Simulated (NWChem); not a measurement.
```tsv
	SMILES	formula	geometry optimised at
A	F/C=C(/[SiH3])Cl	C2H4ClFSi	B3LYP/6-31G* (spherical d)
B	OB1CCC1	C3H7BO	B3LYP/6-31G* (spherical d)
C	CB(C)C=O	C3H7BO	B3LYP/6-31G* (spherical d)
D	F/C(Cl)=C\[SiH3]	C2H4ClFSi	B3LYP/6-31G* (spherical d)
```

Problem. Rank by dipole moment, lowest first, as NWChem gives it at BLYP/def2-TZVP. Flexible species stand in one conformer each, which need not be the lowest.

Solution. D (0.95 D), B (1.38 D), A (1.80 D), C (2.69 D)
